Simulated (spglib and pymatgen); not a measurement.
This cell was written in a non-standard basis with a shifted origin.

```yaml
crystal:
  lattice:
    - [3.06856, 0.21044, 8.90516]
    - [-3.80409, 14.61092, -4.01820]
    - [-2.15367, 5.53429, 5.59509]
  atoms:
    - { symbol: Al, position: [0.24878, 0.02733, 0.13701] }
    - { symbol: Al, position: [0.99878, 0.52733, 0.13701] }
    - { symbol: Al, position: [0.99878, 0.02733, 0.63701] }
    - { symbol: Al, position: [0.24878, 0.77733, 0.38701] }
    - { symbol: Al, position: [0.74878, 0.77733, 0.38701] }
    - { symbol: Al, position: [0.74878, 0.52733, 0.63701] }
    - { symbol: O, position: [0.69877, 0.97732, 0.88210] }
    - { symbol: O, position: [0.09384, 0.97732, 0.09196] }
    - { symbol: O, position: [0.18212, 0.46067, 0.52033] }
    - { symbol: O, position: [0.99387, 0.57734, 0.89192] }
    - { symbol: O, position: [0.20864, 0.88226, 0.37714] }
    - { symbol: O, position: [0.18212, 0.27733, 0.70367] }
    - { symbol: O, position: [0.69877, 0.27733, 0.58209] }
    - { symbol: O, position: [0.39385, 0.27733, 0.19193] }
    - { symbol: O, position: [0.90863, 0.58225, 0.27717] }
    - { symbol: O, position: [0.09384, 0.67240, 0.39688] }
    - { symbol: O, position: [0.99387, 0.97241, 0.49685] }
    - { symbol: O, position: [0.63210, 0.09399, 0.25369] }
    - { symbol: O, position: [0.99878, 0.27733, 0.07035] }
    - { symbol: O, position: [0.90863, 0.88226, 0.97716] }
    - { symbol: O, position: [0.39385, 0.67240, 0.79686] }
    - { symbol: O, position: [0.59880, 0.57734, 0.68206] }
    - { symbol: S, position: [0.99878, 0.27733, 0.88701] }
    - { symbol: Sr, position: [0.99878, 0.27733, 0.49433] }
    - { symbol: Sr, position: [0.78414, 0.67001, 0.10165] }
    - { symbol: Sr, position: [0.60610, 0.88465, 0.67237] }
    - { symbol: Sr, position: [0.60610, 0.27733, 0.27969] }
```

Reduce this cell to its standard setting and name the space group.

Cubic, point group -43m, Pearson symbol cI54; the primitive cell holds 27 atoms. Sites, in one of the equivalent choices of origin:

Space group I-43m (No. 217); a = 9.4214 Å, b = 9.4214 Å, c = 9.4214 Å, α = 90.00°, β = 90.00°, γ = 90.00°

```csv
atom,site,symmetry,x,y,z
Sr,8c,.3m,0.1963,0.1963,0.1963
Al,12d,-4..,0.0000,0.2500,0.5000
S,2a,-43m,0.0000,0.0000,0.0000
O,24g,..m,0.1525,0.4525,0.1525
O,8c,.3m,0.4083,0.4083,0.4083
```

Structure: Materials Project mp-14161, relaxed with DFT. By spglib and pymatgen, symprec 0.01 Å.
